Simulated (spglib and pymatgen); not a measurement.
**K$_{3}$Na in Pm-3m**

Space group Pm-3m (No. 221); a = 6.3693 Å, b = 6.3693 Å, c = 6.3693 Å, α = 90.00°, β = 90.00°, γ = 90.00°

```json
[
 {"atom": "K", "site": "3c", "symmetry": "4/mm.m", "x": "0.0000", "y": "0.5000", "z": "0.5000"},
 {"atom": "Na", "site": "1a", "symmetry": "m-3m", "x": "0.0000", "y": "0.0000", "z": "0.0000"}
]
```

### Question
Do the factor-group analysis of the Γ-point phonons.

### Answer
Point group m-3m, 4 atoms in the primitive cell, 12 modes. Γ = 3T1u + T2u. Acoustic: T1u. IR active: 2T1u. Raman active: none. Silent: T2u. (Labels as in phonopy's character tables, standard setting.)

### Question
Which tensor components does the point group allow?

### Answer
| Property | Result |
|---|---|
| Point group | m-3m |
| Centre of inversion | yes |
| Chiral (Sohncke) group | no |
| Spontaneous polarisation | forbidden |
| Dielectric tensor | 1 independent; non-zero ε11, ε22, ε33 |
| Piezoelectric tensor | all zero |
| Elastic tensor | 3 independent; non-zero C11, C12, C13, C22, C23, C33, C44, C55, C66 |

(Cartesian frame: a along x, b in the xy plane; Voigt indices.)

The structure is the DFT-relaxed one (GGA, GGA+U or r2SCAN) of Materials Project entry mp-1184844. By spglib and pymatgen, symprec 0.01 Å.
